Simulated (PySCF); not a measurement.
Gas-phase reaction: 2 (CH3)2Si + C2H2 (acetylene) ⇌ Si2H6 + 2 C3H4 (allene)

Computed with PySCF and rigid-rotor harmonic-oscillator thermochemistry at 1 bar. † marks an energy on the PBE0/def2-TZVP geometry and frequencies; other levels use their own. CCSD(T) freezes the core. 6-31G* has spherical d functions here. All species are closed-shell singlets. (CH3)2Si: computed as isolated molecules; such fragments, hydroxides, amides, oligomers or adducts are transient or little studied in the gas. CCSD(T) isn't extrapolated to the basis-set limit.

r2SCAN/def2-TZVP† gives ΔH°(298 K) = -119 kJ.

### Question
What do PBE/def2-TZVP†, CCSD(T)/def2-SVP†, HF/6-31G* give?

### Answer
PBE/def2-TZVP†: -110 kJ; CCSD(T)/def2-SVP†: -90 kJ; HF/6-31G*: -90 kJ. For scale, ΔH°(298 K) is -119 kJ at this level, -64 kJ at ωB97M-V/def2-TZVP†, and runs from -124 to -56 kJ over the 19 levels computed.
